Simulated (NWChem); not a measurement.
Molecule: C₄H₄F₂; SMILES C#CC(C)(F)F

```xyz
10

C     -0.0388     2.3567     0.0000
C     -0.0510     1.1484     0.0000
C     -0.0197    -0.3249     0.0000
C      1.3745    -0.9010     0.0000
F     -0.6934    -0.7803    -1.0885
F     -0.6934    -0.7803     1.0885
H     -0.0402     3.4319     0.0000
H      1.9179    -0.5721     0.8952
H      1.2942    -1.9968     0.0000
H      1.9179    -0.5721    -0.8952
```
Atoms are numbered in this order, from 1.

Program: NWChem. Pople sets run with spherical d functions. Geometry: optimised at PBE0/def2-SVP. GIAO values for the isolated, static molecule; σ is the absolute isotropic shielding, δ = σ(reference) − σ with the isolated reference molecule computed at the same levels (13C: tetramethylsilane, 19F: trichlorofluoromethane, 1H: tetramethylsilane).

```json
[
 {"level": "Hartree-Fock/6-31G*", "δ C1 (ppm)": "75.4", "δ C2 (ppm)": "68.3", "δ C3 (ppm)": "97.4", "δ C4 (ppm)": "26.3", "δ F5 (ppm)": "-69.8", "δ H7 (ppm)": "3.01", "δ H8 (rotor mean) (ppm)": "1.72"},
 {"level": "B3LYP/6-31G*", "δ C1 (ppm)": "66.9", "δ C2 (ppm)": "68.2", "δ C3 (ppm)": "107.5", "δ C4 (ppm)": "27.1", "δ F5 (ppm)": "-104.3", "δ H7 (ppm)": "2.09", "δ H8 (rotor mean) (ppm)": "1.55"},
 {"level": "B3LYP/6-311G**", "δ C1 (ppm)": "76.8", "δ C2 (ppm)": "79.7", "δ C3 (ppm)": "114.4", "δ C4 (ppm)": "29.5", "δ F5 (ppm)": "-110.6", "δ H7 (ppm)": "2.30", "δ H8 (rotor mean) (ppm)": "1.66"},
 {"level": "BHandHLYP/pcSseg-1", "δ C1 (ppm)": "?", "δ C2 (ppm)": "79.7", "δ C3 (ppm)": "?", "δ C4 (ppm)": "?", "δ F5 (ppm)": "?", "δ H7 (ppm)": "?", "δ H8 (rotor mean) (ppm)": "1.76"}
]
```

Question: Complete the blanks.

Answer: 
- BHandHLYP/pcSseg-1, δ C1 (ppm): 81.8
- BHandHLYP/pcSseg-1, δ C3 (ppm): 110.2
- BHandHLYP/pcSseg-1, δ C4 (ppm): 29.1
- BHandHLYP/pcSseg-1, δ F5 (ppm): -88.3
- BHandHLYP/pcSseg-1, δ H7 (ppm): 2.69
